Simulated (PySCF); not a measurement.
Gas-phase reaction: B2H6 + 2 C3H6 (cyclic) = 2 B(CH3)3

Method: PySCF energies plus ideal-gas RRHO corrections (1 bar). † marks an energy on the PBE0/def2-TZVP geometry and frequencies; other levels use their own. MP2 freezes the core. 6-31G* has spherical d functions here. All species are closed-shell singlets. Methyl groups turn as free rotors in B(CH3)3. MP2 isn't extrapolated to the basis-set limit; its ΔH°(298 K) is -365.4 kJ in def2-SVP and -367.2 kJ in def2-TZVPP. The harmonic model lacks anharmonicity and excited electronic states, which grow with temperature; levels with a mode under 35 cm⁻¹ are left out.

```csv
level,"ΔE electronic, kJ","ΔH°(298 K), kJ","ΔS°(298 K), J/K","ΔG°(2000 K), kJ"
HF/6-31G*,-407,-409,-71,-272
HF/def2-TZVP†,-405,-406,-71,-268
M06-2X/def2-TZVP†,-349,-351,-71,-212
MP2/def2-SVP†,-364,-365,-71,-227
PBE/def2-TZVP†,-349,-350,-71,-212
PBE0/def2-SVP†,-365,-366,-71,-228
PBE0/def2-TZVP,-357,-359,-71,-221
r2SCAN/def2-TZVP†,-377,-378,-71,-240
ωB97X-V/def2-TZVP†,-366,-367,-71,-229
```
ΔH° is lowest at HF/6-31G* and highest at PBE/def2-TZVP†. No reference value is set beside these.
